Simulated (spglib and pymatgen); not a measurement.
This cell was written in a non-standard basis with a shifted origin.

```yaml
crystal:
  lattice:
    - [4.04115, 4.04115, 4.04115]
    - [0.00000, 0.00000, 8.08230]
    - [8.08230, 0.00000, 0.00000]
  atoms:
    - { symbol: P, position: [0.71044, 0.04145, 0.98326] }
    - { symbol: P, position: [0.99626, 0.25566, 0.12614] }
    - { symbol: P, position: [0.99620, 0.11278, 0.48329] }
    - { symbol: P, position: [0.99626, 0.25566, 0.84038] }
    - { symbol: P, position: [0.99620, 0.39860, 0.48329] }
    - { symbol: P, position: [0.42468, 0.68436, 0.76905] }
    - { symbol: P, position: [0.71044, 0.75569, 0.98326] }
    - { symbol: P, position: [0.71044, 0.04145, 0.26908] }
    - { symbol: P, position: [0.42462, 0.54148, 0.12620] }
    - { symbol: P, position: [0.71044, 0.75569, 0.26908] }
    - { symbol: P, position: [0.42462, 0.54148, 0.41196] }
    - { symbol: P, position: [0.42468, 0.39854, 0.76905] }
    - { symbol: Ru, position: [0.21044, 0.89857, 0.62617] }
    - { symbol: Ru, position: [0.21044, 0.39857, 0.12617] }
    - { symbol: Ru, position: [0.21044, 0.39857, 0.62617] }
    - { symbol: Ru, position: [0.21044, 0.89857, 0.12617] }
    - { symbol: Tb, position: [0.71044, 0.89857, 0.62617] }
```

**Question.** What is the symmetry of this crystal? Give space group, standard cell and sites.

**Answer.** Cubic, point group m-3, Pearson symbol cI34; the primitive cell holds 17 atoms. Sites, in one of the equivalent choices of origin:

Space group Im-3 (No. 204); a = 8.0823 Å, b = 8.0823 Å, c = 8.0823 Å, α = 90.00°, β = 90.00°, γ = 90.00°

| atom | site | symmetry | x | y | z |
|---|---|---|---|---|---|
| Tb | 2a | m-3. | 0.0000 | 0.0000 | 0.0000 |
| P | 24g | m.. | 0.0000 | 0.1429 | 0.3571 |
| Ru | 8c | .-3. | 0.2500 | 0.2500 | 0.2500 |

Structure: Materials Project mp-13245, relaxed with DFT. Analysis: spglib and pymatgen, 0.01 Å.
